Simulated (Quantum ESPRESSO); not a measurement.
Quantum ESPRESSO 7.5, DFT, PBE, plane waves, SSSP 1.1.2 efficiency PBE: wurtzite GaN, atoms displaced (Ga10N10), 20 atoms. Basis and mesh were picked for this test and aren't claimed converged.

```json
{
 "cell": "3.19, 3.19, 25.93 Å; 90, 90, 120°",
 "distance_to_the_nearest_atom": "1.64 to 1.90 Å",
 "task": "scf",
 "k mesh": "5×5×1",
 "ecutwfc": "45 Ry",
 "ecutrho": "360 Ry",
 "occupations": "fixed",
 "conv_thr": "2e-08 Ry",
 "tprnfor": "true",
 "tstress": "false",
 "k-point pools (-nk)": "8",
 "diagonalization": "david (default)",
 "mixing_ndim": "8 (default)",
 "k-points computed": "13",
 "bands": "90",
 "electrons": "180",
 "G-vectors of the density": "177835",
 "FFT grid": "40×40×300"
}
```

Settings of this run: mixing_mode = TF, mixing_beta = 0.1; 8 ranks.

| SCF iteration | band solver's avg # of iterations (first pass) | estimated scf accuracy (Ry) |
|---|---|---|
| 1 | 2.0 | 6.13491670 |
| 2 | 2.6 | 4.48376520 |
| 3 | 5.9 | 0.38190975 |
| 4 | 8.8 | 0.45727692 |
| 5 | 1.3 | 0.66473322 |
| 6 | 2.0 | 0.11724207 |
| 7 | 4.9 | 0.11705156 |
| 8 | 4.4 | 0.45176850 |
| 9 | 4.0 | 0.11244358 |
| 10 | 1.0 | 0.14852166 |
| 11 | 1.0 | 0.11599147 |
| 12 | 1.0 | 0.12034084 |
| 13 | 1.0 | 0.17020532 |
| 14 | 2.0 | 0.28913511 |
| … | … | … |
| 51 | 3.5 | 0.00001449 |
| 52 | 6.8 | 0.00000772 |
| 53 | 2.8 | 0.00000559 |
| 54 | 7.5 | 0.00000334 |
| 55 | 2.0 | 0.00000263 |
| 56 | 1.9 | 0.00000189 |
| 57 | 5.6 | 0.00000147 |
| 58 | 1.5 | 0.00000142 |
| … | … | … |
| 93 | 3.4 | 0.00000073 |
| 94 | 1.0 | 0.00000076 |
| 95 | 1.0 | 0.00000074 |
| 96 | 3.2 | 0.00000027 |
| 97 | 1.0 | 0.00000025 |
| 98 | 1.6 | 0.00000022 |
| 99 | 1.9 | 0.00000019 |
| 100 | 1.0 | 0.00000019 |

It was not converged after the 100 iterations allowed.

**Question.** Which change of settings makes this cycle converge?

**Answer.** This is not unique; one that fits is mixing_mode = plain (63 SCF iterations), all else kept. The other changes of this size gave: mixing_beta = 0.2 (94). With more settings changed, the fewest of all runs of this system: mixing_mode = plain, mixing_beta = 0.4 (22). Counts are of single runs.
